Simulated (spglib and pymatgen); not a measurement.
Consider the following.

```cif
data_Co3Ga16Tb4
_chemical_formula_sum 'Tb4 Ga16 Co3'
_space_group_name_H-M_alt 'P 1'
_space_group_IT_number 1
_cell_length_a 5.97483
_cell_length_b 5.97483
_cell_length_c 11.00789
_cell_angle_alpha 90.000
_cell_angle_beta 90.000
_cell_angle_gamma 90.000
loop_
_space_group_symop_operation_xyz
  'x, y, z'
loop_
_atom_site_label
_atom_site_type_symbol
_atom_site_fract_x
_atom_site_fract_y
_atom_site_fract_z
_atom_site_occupancy
Tb1 Tb 0.50000 0.00000 0.80464 1
Tb2 Tb 0.50000 0.00000 0.19536 1
Tb3 Tb 0.00000 0.50000 0.80464 1
Tb4 Tb 0.00000 0.50000 0.19536 1
Ga1 Ga 0.24945 0.24945 0.61460 1
Ga2 Ga 0.75055 0.75055 0.38540 1
Ga3 Ga 0.75055 0.24945 0.61460 1
Ga4 Ga 0.24945 0.75055 0.38540 1
Ga5 Ga 0.75055 0.75055 0.61460 1
Ga6 Ga 0.24945 0.24945 0.38540 1
Ga7 Ga 0.24945 0.75055 0.61460 1
Ga8 Ga 0.75055 0.24945 0.38540 1
Ga9 Ga 0.28126 0.28126 0.00000 1
Ga10 Ga 0.71874 0.71874 0.00000 1
Ga11 Ga 0.71874 0.28126 0.00000 1
Ga12 Ga 0.28126 0.71874 0.00000 1
Ga13 Ga 0.50000 0.50000 0.80566 1
Ga14 Ga 0.50000 0.50000 0.19434 1
Ga15 Ga 0.00000 0.00000 0.78103 1
Ga16 Ga 0.00000 0.00000 0.21897 1
Co1 Co 0.50000 0.00000 0.50000 1
Co2 Co 0.00000 0.50000 0.50000 1
Co3 Co 0.00000 0.00000 0.00000 1
```

Q: Determine the space group and list the independent atoms.

A: Tetragonal, point group 4/mmm, Pearson symbol tP23; the primitive cell holds 23 atoms. Sites, in one of the equivalent choices of origin:

Space group P4/mmm (No. 123); a = 5.9748 Å, b = 5.9748 Å, c = 11.0079 Å, α = 90.00°, β = 90.00°, γ = 90.00°

| atom | site | symmetry | x | y | z |
|---|---|---|---|---|---|
| Tb | 4i | 2mm. | 0.0000 | 0.5000 | 0.1954 |
| Ga | 8r | ..m | 0.2495 | 0.2495 | 0.3854 |
| Ga | 4j | m.2m | 0.2813 | 0.2813 | 0.0000 |
| Ga | 2h | 4mm | 0.5000 | 0.5000 | 0.1943 |
| Ga | 2g | 4mm | 0.0000 | 0.0000 | 0.2190 |
| Co | 2e | mmm. | 0.0000 | 0.5000 | 0.5000 |
| Co | 1a | 4/mmm | 0.0000 | 0.0000 | 0.0000 |

The structure is the DFT-relaxed one (GGA, GGA+U or r2SCAN) of Materials Project entry mp-1191665. By spglib and pymatgen, symprec 0.01 Å.
